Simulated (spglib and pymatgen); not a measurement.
**Ce$_{2}$In$_{8}$Co: one structure**

A powder of Ce₂In₈Co is tetragonal.

Simulated powder pattern, Cu Kα, λ = 1.54184 Å (kinematic, ideal powder, no thermal factors, no anomalous dispersion; the 18 strongest lines at most, above 1 %, up to 2θ = 90°):

| 2θ (°) | I/Imax (%) |
|---|---|
| 19.06 | 2.4 |
| 28.07 | 8.9 |
| 30.85 | 51 |
| 35.04 | 100 |
| 36.77 | 25 |
| 38.67 | 60 |
| 40.27 | 9.2 |
| 54.42 | 31 |
| 55.84 | 20 |
| 59.97 | 3.7 |
| 60.38 | 3.2 |
| 65.17 | 12 |
| 67.60 | 16 |
| 67.65 | 28 |
| 68.75 | 15 |
| 71.07 | 3.2 |
| 82.94 | 6.3 |
| 86.45 | 2.6 |

Question: Assign Miller indices and find the cell.

Answer: Centring P, a = 4.6565 Å, b = 4.6565 Å, c = 12.2214 Å, α = 90.00°, β = 90.00°, γ = 90.00°. Lines: 19.06° (100), 28.07° (111), 30.85° (112), 35.04° (113), 36.77° (005), 38.67° (200), 40.27° (114), 54.42° (205), 55.84° (220), 59.97° (117), 60.38° (206), 65.17° (312), 67.60° (118), 67.65° (313), 68.75° (225), 71.07° (314), 82.94° (400), 86.45° (317). The structure behind the pattern has space group P4/mmm (No. 123); the lines alone need not fix it.

Coordinates from mp-19989 of the Materials Project (computed, not measured). By spglib and pymatgen, symprec 0.01 Å.
